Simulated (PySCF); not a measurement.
Gas-phase reaction: 2 F2O ⇌ 4 F + O2

Computed with PySCF (xtb for GFN2) and rigid-rotor harmonic-oscillator thermochemistry at 1 bar. 'Table' is the NASA 1993 thermochemical table (part measured, part estimated). † marks an energy on the PBE0/def2-TZVP geometry and frequencies; other levels use their own. CCSD(T) freezes the core. 6-31G* has spherical d functions here. Open shells (unrestricted): F (multiplicity 2, electronic degeneracy 6), O2 (multiplicity 3); the rest are closed-shell singlets. GFN2 has no spin-polarisation term. Spin-orbit splitting is ignored; it lowers the true energy and changes the entropy of F. B3LYP is the form with VWN-RPA correlation. CCSD(T) isn't extrapolated to the basis-set limit; its ΔH°(298 K) is 129.2 kJ in def2-SVP and 219.8 kJ in def2-TZVPP. The harmonic model lacks anharmonicity and excited electronic states, which grow with temperature; levels with a mode under 35 cm⁻¹ are left out. The table's entry may be an old estimate for F2O (not checked at source).

log10 K (1 bar standard state):

```csv
T (K),table,B3LYP/6-31G*,B3LYP/def2-TZVP†,CCSD(T)/def2-TZVPP†,GFN2-xTB,HF/def2-TZVP†
1000,4.6,3.4,5.8,7.6,-14.0,43.5
1400,8.8,8.0,9.7,11.0,-4.5,36.7
1600,10.1,9.4,11.0,12.1,-1.5,34.6
1800,11.1,10.5,11.9,12.9,0.8,32.9
2500,13.5,13.1,14.1,14.8,6.0,29.2
```
Ten kJ in ΔG° is worth 0.52 decades in K at 1000 K and 0.21 at 2500 K.
